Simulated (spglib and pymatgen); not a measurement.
```cif
data_CsO8TmW2
_chemical_formula_sum 'Cs1 Tm1 W2 O8'
_space_group_name_H-M_alt 'P-3m1'
_space_group_IT_number 164
_space_group_name_Hall '-P 3 2"'
_cell_length_a 5.98727
_cell_length_b 5.98727
_cell_length_c 8.13607
_cell_angle_alpha 90.000
_cell_angle_beta 90.000
_cell_angle_gamma 120.000
loop_
_atom_site_label
_atom_site_type_symbol
_atom_site_symmetry_multiplicity
_atom_site_Wyckoff_symbol
_atom_site_fract_x
_atom_site_fract_y
_atom_site_fract_z
_atom_site_occupancy
Cs1 Cs 1 a 0.00000 0.00000 0.00000 1
Tm1 Tm 1 b 0.00000 0.00000 0.50000 1
W1 W 2 d 0.33333 0.66667 0.26683 1
O1 O 6 i 0.16897 0.33794 0.33724 1
O2 O 2 d 0.33333 0.66667 0.05182 1
```

Problem. Do the factor-group analysis of the Γ-point phonons.

Solution. Point group -3m, 12 atoms in the primitive cell, 36 modes. Γ = 4A1g + A2g + 5Eg + A1u + 6A2u + 7Eu. Acoustic: A2u + Eu. IR active: 5A2u + 6Eu. Raman active: 4A1g + 5Eg. Silent: A2g + A1u. (Labels as in phonopy's character tables, standard setting.)

Problem. State what symmetry allows for the dielectric, piezoelectric and elastic tensors.

Solution. 
* **Point group**: -3m
* **Centre of inversion**: yes
* **Chiral (Sohncke) group**: no
* **Spontaneous polarisation**: forbidden
* **Dielectric tensor**: 2 independent; non-zero ε11, ε22, ε33
* **Piezoelectric tensor**: all zero
* **Elastic tensor**: 6 independent; non-zero C11, C12, C13, C14, C22, C23, C24, C33, C44, C55, C56, C66

(Cartesian frame: a along x, b in the xy plane; Voigt indices.)

Coordinates from mp-1213213 of the Materials Project (computed, not measured). Worked out with spglib and pymatgen to 0.01 Å.
